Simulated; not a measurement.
Subject: the energy of configuration A over configuration B. The value is E(A) − E(B).

Cell A: a periodic cell of Si (diamond, Fd-3m) with one planar defect parallel to (100), composition Si60, 59.8 Å² in cross-section and 21.0 Å long, its in-plane vectors held at the host's; spin state with PBE: run without spin, k-point mesh 3×3×1.
```yaml
crystal:
  lattice:
    - [7.73573, 0.00000, -0.00038]
    - [0.00000, 7.73573, 0.00001]
    - [1.93293, 1.93396, 21.00168]
  atoms:
    - { symbol: Si, position: [0.98741, 0.08729, 0.01887] }
    - { symbol: Si, position: [0.00087, 0.40408, 0.01899] }
    - { symbol: Si, position: [0.50095, 0.08724, 0.01885] }
    - { symbol: Si, position: [0.48736, 0.40395, 0.01902] }
    - { symbol: Si, position: [0.23044, 0.99099, 0.07372] }
    - { symbol: Si, position: [0.22843, 0.45978, 0.08179] }
    - { symbol: Si, position: [0.72844, 0.99992, 0.08164] }
    - { symbol: Si, position: [0.73041, 0.47267, 0.07388] }
    - { symbol: Si, position: [0.21158, 0.20327, 0.14912] }
    - { symbol: Si, position: [0.21495, 0.71548, 0.13623] }
    - { symbol: Si, position: [0.71179, 0.22233, 0.14913] }
    - { symbol: Si, position: [0.71479, 0.71725, 0.13623] }
    - { symbol: Si, position: [0.94597, 0.19704, 0.21215] }
    - { symbol: Si, position: [0.94826, 0.69988, 0.20269] }
    - { symbol: Si, position: [0.44600, 0.19697, 0.21200] }
    - { symbol: Si, position: [0.44826, 0.69971, 0.20284] }
    - { symbol: Si, position: [0.92923, 0.92607, 0.27226] }
    - { symbol: Si, position: [0.93276, 0.43852, 0.27195] }
    - { symbol: Si, position: [0.43272, 0.92641, 0.27229] }
    - { symbol: Si, position: [0.42925, 0.43788, 0.27195] }
    - { symbol: Si, position: [0.16490, 0.91294, 0.33656] }
    - { symbol: Si, position: [0.16477, 0.42126, 0.33722] }
    - { symbol: Si, position: [0.66472, 0.91066, 0.33765] }
    - { symbol: Si, position: [0.66500, 0.41946, 0.33611] }
    - { symbol: Si, position: [0.14837, 0.15110, 0.40018] }
    - { symbol: Si, position: [0.14887, 0.65043, 0.40315] }
    - { symbol: Si, position: [0.64956, 0.15058, 0.40018] }
    - { symbol: Si, position: [0.64773, 0.64738, 0.40312] }
    - { symbol: Si, position: [0.88255, 0.13430, 0.46591] }
    - { symbol: Si, position: [0.88226, 0.63217, 0.46699] }
    - { symbol: Si, position: [0.38279, 0.13541, 0.46490] }
    - { symbol: Si, position: [0.38208, 0.63280, 0.46797] }
    - { symbol: Si, position: [0.86610, 0.86676, 0.53052] }
    - { symbol: Si, position: [0.86633, 0.36703, 0.53199] }
    - { symbol: Si, position: [0.36658, 0.87108, 0.53052] }
    - { symbol: Si, position: [0.36590, 0.36478, 0.53194] }
    - { symbol: Si, position: [0.10021, 0.85231, 0.59493] }
    - { symbol: Si, position: [0.09986, 0.34991, 0.59714] }
    - { symbol: Si, position: [0.60026, 0.85252, 0.59508] }
    - { symbol: Si, position: [0.59980, 0.35020, 0.59700] }
    - { symbol: Si, position: [0.07908, 0.08184, 0.66116] }
    - { symbol: Si, position: [0.08862, 0.58802, 0.66051] }
    - { symbol: Si, position: [0.58853, 0.08221, 0.66116] }
    - { symbol: Si, position: [0.57918, 0.58810, 0.66052] }
    - { symbol: Si, position: [0.81671, 0.06621, 0.72960] }
    - { symbol: Si, position: [0.81873, 0.57711, 0.72137] }
    - { symbol: Si, position: [0.31869, 0.06264, 0.72183] }
    - { symbol: Si, position: [0.31677, 0.56974, 0.72912] }
    - { symbol: Si, position: [0.80069, 0.79209, 0.79361] }
    - { symbol: Si, position: [0.80234, 0.31820, 0.78686] }
    - { symbol: Si, position: [0.30073, 0.81105, 0.79368] }
    - { symbol: Si, position: [0.30234, 0.28962, 0.78682] }
    - { symbol: Si, position: [0.03393, 0.78522, 0.86027] }
    - { symbol: Si, position: [0.03650, 0.28802, 0.85088] }
    - { symbol: Si, position: [0.53422, 0.78525, 0.86026] }
    - { symbol: Si, position: [0.53625, 0.28804, 0.85088] }
    - { symbol: Si, position: [0.93144, 0.03143, 0.91396] }
    - { symbol: Si, position: [0.10964, 0.51267, 0.91413] }
    - { symbol: Si, position: [0.60963, 0.03145, 0.91396] }
    - { symbol: Si, position: [0.43140, 0.51266, 0.91418] }
```

Cell B: a periodic cell of Si (diamond, Fd-3m) with one planar defect parallel to (100), composition Si60, 59.8 Å² in cross-section and 20.7 Å long, its in-plane vectors held at the host's; spin state with PBE: run without spin, k-point mesh 3×3×1.
```
Si
1.0
    7.73573     0.00000     0.00010
    0.00000     7.73572     0.01591
    0.00026     1.97612    20.72385
Si
60
Direct
  0.99992   0.91592   0.99948
  0.99990   0.58439   0.99983
  0.50008   0.08459   0.99984
  0.50009   0.41568   0.99948
  0.24938   0.98615   0.07318
  0.25057   0.48619   0.07309
  0.75074   0.98646   0.07322
  0.74931   0.48653   0.07313
  0.24141   0.21937   0.13888
  0.25921   0.71920   0.13890
  0.75863   0.21968   0.13891
  0.74081   0.71950   0.13894
  0.00004   0.20199   0.20736
  0.00002   0.70348   0.20127
  0.50001   0.20362   0.20148
  0.49999   0.70196   0.20769
  0.00001   0.93210   0.26976
  0.00002   0.43908   0.26976
  0.49998   0.93937   0.26996
  0.50000   0.43200   0.26999
  0.24996   0.91824   0.33557
  0.24985   0.41835   0.33560
  0.75003   0.91811   0.33556
  0.75017   0.41824   0.33560
  0.24877   0.15106   0.40116
  0.25108   0.65117   0.40117
  0.75120   0.15094   0.40115
  0.74890   0.65104   0.40117
  0.99998   0.13334   0.46724
  0.99999   0.63417   0.46654
  0.49999   0.13420   0.46651
  0.50000   0.63323   0.46721
  0.99998   0.86619   0.53276
  0.99998   0.36702   0.53207
  0.49999   0.86708   0.53209
  0.49999   0.36609   0.53278
  0.25107   0.84918   0.59813
  0.24876   0.34925   0.59814
  0.74889   0.84931   0.59813
  0.75119   0.34938   0.59815
  0.24984   0.08197   0.66371
  0.24994   0.58209   0.66373
  0.75014   0.08209   0.66371
  0.75000   0.58221   0.66373
  0.99999   0.06122   0.72954
  0.99998   0.56823   0.72953
  0.49997   0.06841   0.72932
  0.49995   0.56104   0.72933
  0.99997   0.79681   0.79804
  0.00000   0.29830   0.79195
  0.49996   0.79836   0.79161
  0.49995   0.29678   0.79783
  0.25916   0.78116   0.86039
  0.24135   0.28099   0.86043
  0.74077   0.78085   0.86037
  0.75857   0.28068   0.86038
  0.25058   0.01410   0.92620
  0.24932   0.51419   0.92613
  0.74927   0.01379   0.92617
  0.75078   0.51383   0.92609
```

Plane-wave PAW calculations with the program, its default PAW set, cutoff 420 eV, 500 eV for r2SCAN. The structures are at rest with PBE, within the held lattices; other levels are single points on them. HSE06 runs on coarser k-point meshes, mended by the PBE difference between the two meshes. Some cells are metallic or hold partly filled levels, where a hybrid on a coarse mesh is less sure. Neutral cells; Fermi-Dirac smearing of at most 0.05 eV in the solids, energies taken to zero width. The lattices are those relaxed with PBE, so at other levels the solids can be strained, which adds to the spread. Larger cells are relaxed from a start prepared with the learned potential CHGNet, on a coarser mesh till forces fall under 0.03 eV/Å, which some starts already meet. A dispersion term (D3(BJ), or D4 for r2SCAN) was computed beside these levels and is taken off wherever the name lacks it. Static lattices, no vibrational contributions. Cells are local rest points, mostly with their start's symmetry. Values are for these cell sizes. Cell B has symmetry C2/m within 0.02 Å and got no random move, so less symmetric positions, which may lie lower, weren't tried.

Estimate the value that PBE returns for this input.

-3.60 eV for A less B, so A lies lower.

List the value at the remaining levels and say how far they part.


```json
[
 {"Level": "r2SCAN", "value (eV)": "-4.08", "less PBE": "-0.48"},
 {"Level": "HSE06", "value (eV)": "-4.54", "less PBE": "-0.94"}
]
```

The levels shown span 0.94 eV, from HSE06 (-4.54) to PBE (-3.60).
